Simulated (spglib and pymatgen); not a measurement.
**YWBrO$_{4}$ in P-1**

```cif
data_Br4O16W4Y4
_chemical_formula_sum 'Y4 W4 Br4 O16'
_space_group_name_H-M_alt 'P-1'
_space_group_IT_number 2
_space_group_name_Hall '-P 1'
_cell_length_a 7.03588
_cell_length_b 7.34871
_cell_length_c 11.07795
_cell_angle_alpha 103.771
_cell_angle_beta 107.988
_cell_angle_gamma 94.289
loop_
_atom_site_label
_atom_site_type_symbol
_atom_site_symmetry_multiplicity
_atom_site_Wyckoff_symbol
_atom_site_fract_x
_atom_site_fract_y
_atom_site_fract_z
_atom_site_occupancy
Y1 Y 2 i 0.33990 0.88970 0.26920 1
Y2 Y 2 i 0.62000 0.33990 0.23240 1
W1 W 2 i 0.27180 0.18540 0.86650 1
W2 W 2 i 0.23150 0.41140 0.37390 1
Br1 Br 2 i 0.26400 0.00520 0.51980 1
Br2 Br 2 i 0.80960 0.27940 0.01800 1
O1 O 2 i 0.34350 0.26970 0.04340 1
O2 O 2 i 0.00080 0.12160 0.79480 1
O3 O 2 i 0.63670 0.63490 0.19920 1
O4 O 2 i 0.59780 0.01370 0.18370 1
O5 O 2 i 0.03770 0.65010 0.66960 1
O6 O 2 i 0.27810 0.59900 0.30160 1
O7 O 2 i 0.33460 0.49780 0.55290 1
O8 O 2 i 0.34510 0.21380 0.29740 1
```

**Question.** How many optical modes are there at Γ, of which symmetry, and which show in IR and Raman spectra?

**Answer.** Point group -1, 28 atoms in the primitive cell, 84 modes. Γ = 42Ag + 42Au. Acoustic: 3Au. IR active: 39Au. Raman active: 42Ag. Silent: none. (Labels as in phonopy's character tables, standard setting.)

**Question.** Can this crystal be polar, piezoelectric or chiral, and how many independent tensor components has it?

**Answer.** 
```
Quantity                                                                                                                                            Result
------------------------  --------------------------------------------------------------------------------------------------------------------------------
Point group                                                                                                                                             -1
Centre of inversion                                                                                                                                    yes
Chiral (Sohncke) group                                                                                                                                  no
Spontaneous polarisation                                                                                                                         forbidden
Dielectric tensor                                                                                     6 independent; non-zero ε11, ε22, ε33, ε23, ε13, ε12
Piezoelectric tensor                                                                                                                              all zero
Elastic tensor            21 independent; non-zero C11, C12, C13, C14, C15, C16, C22, C23, C24, C25, C26, C33, C34, C35, C36, C44, C45, C46, C55, C56, C66
```

(Cartesian frame: a along x, b in the xy plane; Voigt indices.)

The structure is the DFT-relaxed one (GGA, GGA+U or r2SCAN) of Materials Project entry mp-1192505. Analysis: spglib and pymatgen, 0.01 Å.
